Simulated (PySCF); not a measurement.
Gas-phase reaction: 4 SiHF₂ ⇌ 2 Si + 3 F₂ + 2 SiH₂F

Computed with PySCF and rigid-rotor harmonic-oscillator thermochemistry at 1 bar. † marks an energy on the PBE0/def2-TZVP geometry and frequencies; other levels use their own. CCSD(T) freezes the core. 6-31G* has spherical d functions here. Open shells (unrestricted): SiHF₂ (multiplicity 2), Si (multiplicity 3, electronic degeneracy 9), SiH₂F (multiplicity 2); the rest are closed-shell singlets. Spin-orbit splitting is ignored; it lowers the true energy and changes the entropy of Si. B3LYP is the form with VWN-RPA correlation. SiHF₂, SiH₂F: computed as isolated molecules; such fragments, hydroxides, amides, oligomers or adducts are transient or little studied in the gas. CCSD(T) isn't extrapolated to the basis-set limit; its ΔH°(298 K) is 2633.0 kJ in def2-SVP and 2830.4 kJ in def2-TZVPP. The harmonic model lacks anharmonicity and excited electronic states, which grow with temperature; levels with a mode under 35 cm⁻¹ are left out.

ΔH° and ΔS° at 298 K: B3LYP/6-31G* 2702 kJ, 355 J/K; CCSD(T)/def2-TZVPP† 2830 kJ, 355 J/K; HF/6-31G* 2777 kJ, 358 J/K.

**Question.** With the heat capacities included, give log10 K (1 bar) at 500, 800, 1200, 1600, 2000 K from B3LYP/6-31G*, CCSD(T)/def2-TZVPP†, HF/6-31G*.

**Answer.** 
| T (K) | B3LYP/6-31G* | CCSD(T)/def2-TZVPP† | HF/6-31G* |
|---|---|---|---|
| 500 | -263.7 | -277.1 | -271.3 |
| 800 | -157.8 | -166.2 | -162.4 |
| 1200 | -99.0 | -104.6 | -102.0 |
| 1600 | -69.6 | -73.8 | -71.9 |
| 2000 | -52.0 | -55.4 | -53.8 |
